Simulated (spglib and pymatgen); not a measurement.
## Pr5NiPb3 in P6₃/mcm

```cif
data_Ni2Pb6Pr10
_chemical_formula_sum 'Pr10 Ni2 Pb6'
_space_group_name_H-M_alt 'P63/mcm'
_space_group_IT_number 193
_space_group_name_Hall '-P 6c 2'
_cell_length_a 9.41590
_cell_length_b 9.41590
_cell_length_c 6.96527
_cell_angle_alpha 90.000
_cell_angle_beta 90.000
_cell_angle_gamma 120.000
loop_
_atom_site_label
_atom_site_type_symbol
_atom_site_symmetry_multiplicity
_atom_site_Wyckoff_symbol
_atom_site_fract_x
_atom_site_fract_y
_atom_site_fract_z
_atom_site_occupancy
Pr1 Pr 6 g 0.23860 0.23860 0.75000 1
Pr2 Pr 4 d 0.33333 0.66667 0.00000 1
Ni1 Ni 2 b 0.00000 0.00000 0.00000 1
Pb1 Pb 6 g 0.40269 0.40269 0.25000 1
```

Task: How many optical modes are there at Γ, of which symmetry, and which show in IR and Raman spectra?

Result: Point group 6/mmm, 18 atoms in the primitive cell, 54 modes. Γ = 2A1g + 3A2g + B1g + 2B2g + 3E1g + 5E2g + 4A2u + 4B1u + 2B2u + 6E1u + 4E2u. Acoustic: A2u + E1u. IR active: 3A2u + 5E1u. Raman active: 2A1g + 3E1g + 5E2g. Silent: 3A2g + B1g + 2B2g + 4B1u + 2B2u + 4E2u. (Labels as in phonopy's character tables, standard setting.)

The structure is the DFT-relaxed one (GGA, GGA+U or r2SCAN) of Materials Project entry mp-641069. Analysis: spglib and pymatgen, 0.01 Å.
